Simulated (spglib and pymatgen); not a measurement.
```cif
data_Dy8Ni12Si20
_chemical_formula_sum 'Dy8 Si20 Ni12'
_space_group_name_H-M_alt 'Ibam'
_space_group_IT_number 72
_space_group_name_Hall '-I 2 2c'
_cell_length_a 9.52392
_cell_length_b 11.03603
_cell_length_c 5.63481
_cell_angle_alpha 90.000
_cell_angle_beta 90.000
_cell_angle_gamma 90.000
loop_
_atom_site_label
_atom_site_type_symbol
_atom_site_symmetry_multiplicity
_atom_site_Wyckoff_symbol
_atom_site_fract_x
_atom_site_fract_y
_atom_site_fract_z
_atom_site_occupancy
Dy1 Dy 8 j 0.26378 0.36906 0.00000 1
Si1 Si 4 a 0.00000 0.00000 0.25000 1
Si2 Si 8 g 0.00000 0.26503 0.25000 1
Si3 Si 8 j 0.34916 0.10773 0.00000 1
Ni1 Ni 8 j 0.11337 0.13378 0.00000 1
Ni2 Ni 4 b 0.00000 0.50000 0.25000 1
```

**Question.** List the strongest reflections for Cu Kα radiation (λ = 1.54184 Å).

**Answer.** Simulated powder pattern, Cu Kα, λ = 1.54184 Å (kinematic, ideal powder, no thermal factors, no anomalous dispersion; the 30 strongest lines at most, above 1 %, up to 2θ = 90°):

```json
[
 {"2θ (°)": "18.63", "I/Imax (%)": "17", "hkl": "(200)"},
 {"2θ (°)": "24.44", "I/Imax (%)": "50", "hkl": "(121)"},
 {"2θ (°)": "25.97", "I/Imax (%)": "7.2", "hkl": "(130)"},
 {"2θ (°)": "29.27", "I/Imax (%)": "4.8", "hkl": "(310)"},
 {"2θ (°)": "31.76", "I/Imax (%)": "24", "hkl": "(002)"},
 {"2θ (°)": "32.45", "I/Imax (%)": "22", "hkl": "(040)"},
 {"2θ (°)": "34.17", "I/Imax (%)": "6.3", "hkl": "(112)"},
 {"2θ (°)": "36.33", "I/Imax (%)": "100", "hkl": "(321)"},
 {"2θ (°)": "37.08", "I/Imax (%)": "54", "hkl": "(202)"},
 {"2θ (°)": "37.68", "I/Imax (%)": "50", "hkl": "(240)"},
 {"2θ (°)": "37.78", "I/Imax (%)": "9.5", "hkl": "(400)"},
 {"2θ (°)": "42.00", "I/Imax (%)": "5.9", "hkl": "(411)"},
 {"2θ (°)": "46.04", "I/Imax (%)": "55", "hkl": "(042)"},
 {"2θ (°)": "50.08", "I/Imax (%)": "6.2", "hkl": "(242)"},
 {"2θ (°)": "52.34", "I/Imax (%)": "7.1", "hkl": "(123)"},
 {"2θ (°)": "53.26", "I/Imax (%)": "7.1", "hkl": "(161)"},
 {"2θ (°)": "53.42", "I/Imax (%)": "28", "hkl": "(521)"},
 {"2θ (°)": "59.60", "I/Imax (%)": "23", "hkl": "(323)"},
 {"2θ (°)": "60.44", "I/Imax (%)": "21", "hkl": "(361)"},
 {"2θ (°)": "61.02", "I/Imax (%)": "9.5", "hkl": "(442)"},
 {"2θ (°)": "61.25", "I/Imax (%)": "3.8", "hkl": "(611)"},
 {"2θ (°)": "66.36", "I/Imax (%)": "9.4", "hkl": "(004)"},
 {"2θ (°)": "67.76", "I/Imax (%)": "7.9", "hkl": "(602)"},
 {"2θ (°)": "67.95", "I/Imax (%)": "7.2", "hkl": "(080)"},
 {"2θ (°)": "68.16", "I/Imax (%)": "7.6", "hkl": "(640)"},
 {"2θ (°)": "72.76", "I/Imax (%)": "11", "hkl": "(523)"},
 {"2θ (°)": "73.52", "I/Imax (%)": "9.5", "hkl": "(561)"},
 {"2θ (°)": "78.83", "I/Imax (%)": "9.5", "hkl": "(363)"},
 {"2θ (°)": "78.90", "I/Imax (%)": "11", "hkl": "(244)"},
 {"2θ (°)": "80.02", "I/Imax (%)": "9.8", "hkl": "(282)"}
]
```

Structure: Materials Project mp-15205, relaxed with DFT. By spglib and pymatgen, symprec 0.01 Å.
